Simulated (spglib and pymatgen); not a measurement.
Simulated powder pattern, Cu Kα, λ = 1.54184 Å (kinematic, ideal powder, no thermal factors, no anomalous dispersion; the 14 strongest lines at most, above 1 %, up to 2θ = 90°):

| 2θ (°) | I/Imax (%) |
|---|---|
| 19.40 | 9.1 |
| 30.40 | 100 |
| 33.32 | 23 |
| 34.24 | 39 |
| 34.39 | 41 |
| 37.31 | 19 |
| 38.57 | 8.8 |
| 44.14 | 8.1 |
| 49.31 | 29 |
| 57.02 | 7.6 |
| 57.33 | 7.4 |
| 58.93 | 16 |
| 67.76 | 8.3 |
| 82.41 | 6.7 |

Question: To which candidate does the pattern belong?
A. Sm12(OsC3)5, P-62m (No. 189), a = b = 10.8561 Å, c = 5.2384 Å, α = β = 90.00°, γ = 120.00°
B. Sm3(Al3Os)4, P6₃/mmc (No. 194), a = b = 8.8272 Å, c = 9.6020 Å, α = β = 90.00°, γ = 120.00°
C. Dy12(OsC3)5, P-62m (No. 189), a = b = 10.6791 Å, c = 5.0632 Å, α = β = 90.00°, γ = 120.00°
D. Pr12(OsC3)5, P-62m (No. 189), a = b = 11.0319 Å, c = 5.3962 Å, α = β = 90.00°, γ = 120.00°

Answer: A, Sm12(OsC3)5, P-62m (No. 189), a = b = 10.8561 Å, c = 5.2384 Å, α = β = 90.00°, γ = 120.00°

Other candidates: Sm3(Al3Os)4, DFT-relaxed, Materials Project mp-1208935; Dy12(OsC3)5, DFT-relaxed, Materials Project mp-1213247; Pr12(OsC3)5, DFT-relaxed, Materials Project mp-1209971.

The structure is the DFT-relaxed one (GGA, GGA+U or r2SCAN) of Materials Project entry mp-1209054. (spglib and pymatgen; tolerance 0.01 Å.)
